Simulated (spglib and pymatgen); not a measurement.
HoZnSn2 in P4/nmm

Space group P4/nmm, origin choice 1 (No. 129); a = b = 4.362 Å, c = 9.842 Å, α = β = γ = 90.00°

```
atom  site  symmetry       x       y       z
----  ----  --------  ------  ------  ------
Ho      2c       4mm  0.5000  0.0000  0.2501
Zn      2b      -4m2  0.5000  0.5000  0.5000
Sn      2a      -4m2  0.0000  0.0000  0.0000
Sn      2c       4mm  0.0000  0.5000  0.3113
```

What layers does a cut along (110) meet, and what is the surface unit cell?

Surface mesh 6.169 Å × 9.842 Å, angle 90.0°, area 60.71 Å². The stacking repeats (up to a lateral shift) every 3.084 Å. Layers (atoms within 0.1 Å grouped), per mesh:

| layer | height (Å) | atoms | gap to next (Å) |
|---|---|---|---|
| 1 | 0.00 | Ho2 Sn2 | 1.54 |
| 2 | 1.54 | Sn2 Zn2 | 1.54 |

The structure is the DFT-relaxed one (GGA, GGA+U or r2SCAN) of Materials Project entry mp-1079397. Analysis: spglib and pymatgen, 0.01 Å.
